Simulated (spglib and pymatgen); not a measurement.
```
Ti4H7
1.0
    4.38701     0.00000     0.00000
    0.00000     4.38701     0.00000
    0.00000     0.00000     4.38701
Ti H
4 7
Cartesian
  1.11531   3.27170   3.27170
  3.27170   3.27170   1.11531
  3.27170   1.11531   3.27170
  1.11531   1.11531   1.11531
  2.19351   0.00000   0.00000
  0.00000   2.19351   0.00000
  0.00000   0.00000   2.19351
  0.00000   2.19351   2.19351
  2.19351   0.00000   2.19351
  2.19351   2.19351   0.00000
  0.00000   0.00000   0.00000
```

**Question.** Compute the reciprocal basis b1, b2, b3 (a_i·b_j = 2π δ_ij).

**Answer.** rows in 1/Å:
```
1.4322  0.0000  0.0000
0.0000  1.4322  0.0000
0.0000  0.0000  1.4322
```

Zone volume 2.938 Å⁻³.

**Question.** Reduce the Γ-centred 5×5×5 Monkhorst–Pack mesh by symmetry and time reversal: how many points are left?

**Answer.** 10 of 125.

**Question.** Give a standard band path and its points in this reciprocal basis.

**Answer.** Several could match; the one computed here: the path of Hinuma et al. (seekpath, lattice type cP2): Γ–X, X–M, M–Γ, Γ–R, R–X, R–M.

```
point      k1      k2      k3
-----  ------  ------  ------
Γ      0.0000  0.0000  0.0000
X      0.0000  0.5000  0.0000
M      0.5000  0.5000  0.0000
R      0.5000  0.5000  0.5000
```

Coordinates from mp-1101754 of the Materials Project (computed, not measured). By spglib and pymatgen, symprec 0.01 Å.
